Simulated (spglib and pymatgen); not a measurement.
## DySi₃Ni₅: one structure

This cell was written in a non-standard basis with a shifted origin.

```
DySi3Ni5
1.0
    1.17424    -2.97597    -1.97470
  -15.30353    -2.33271   -12.74250
    5.79809     0.73365    -4.81574
Dy Ni Si
4 20 12
Direct
  0.65764   0.92797   0.46971
  0.23404   0.13977   0.18151
  0.40424   0.42797   0.22311
  0.98064   0.63977   0.93491
  0.19244   0.28917   0.07371
  0.15214   0.08437   0.81881
  0.08834   0.49017   0.97681
  0.98304   0.39887   0.67341
  0.44304   0.66887   0.44341
  0.72474   0.99017   0.84041
  0.44584   0.27857   0.33091
  0.35414   0.98337   0.21781
  0.42464   0.78917   0.34151
  0.98394   0.76877   0.80261
  0.65434   0.79897   0.60201
  0.65524   0.16887   0.73121
  0.21364   0.77857   0.06311
  0.28414   0.58437   0.18681
  0.92354   0.29897   0.83281
  0.19524   0.89887   0.96121
  0.71474   0.26877   0.57181
  0.91354   0.57757   0.56421
  0.48614   0.48337   0.58581
  0.54994   0.07757   0.42781
  0.71794   0.52097   0.81641
  0.66064   0.69817   0.69651
  0.87314   0.20987   0.97231
  0.92034   0.04677   0.58821
  0.31784   0.36957   0.86791
  0.76514   0.35787   0.43231
  0.06114   0.70987   0.28431
  0.32044   0.19817   0.53671
  0.97194   0.02097   0.06241
  0.97764   0.86957   0.70811
  0.57714   0.85787   0.12031
  0.66634   0.54677   0.34221
```

### Question
Reduce this cell to its standard setting and name the space group.

### Answer
Orthorhombic, point group mmm, Pearson symbol oP36; the primitive cell holds 36 atoms. Sites, in one of the equivalent choices of origin:

Space group Pnma (No. 62); a = 18.5651 Å, b = 3.7596 Å, c = 6.5736 Å, α = β = γ = 90.00°

| atom | site | symmetry | x | y | z |
|---|---|---|---|---|---|
| Dy | 4c | .m. | 0.3559 | 0.2500 | 0.1233 |
| Si | 4c | .m. | 0.0857 | 0.2500 | 0.9201 |
| Si | 4c | .m. | 0.0740 | 0.2500 | 0.3440 |
| Si | 4c | .m. | 0.2371 | 0.7500 | 0.1230 |
| Ni | 4c | .m. | 0.2063 | 0.2500 | 0.9318 |
| Ni | 4c | .m. | 0.4849 | 0.2500 | 0.3846 |
| Ni | 4c | .m. | 0.1995 | 0.2500 | 0.3160 |
| Ni | 4c | .m. | 0.1150 | 0.7500 | 0.1439 |
| Ni | 4c | .m. | 0.0053 | 0.2500 | 0.6339 |

Coordinates from mp-1213227 of the Materials Project (computed, not measured). (spglib and pymatgen; tolerance 0.01 Å.)
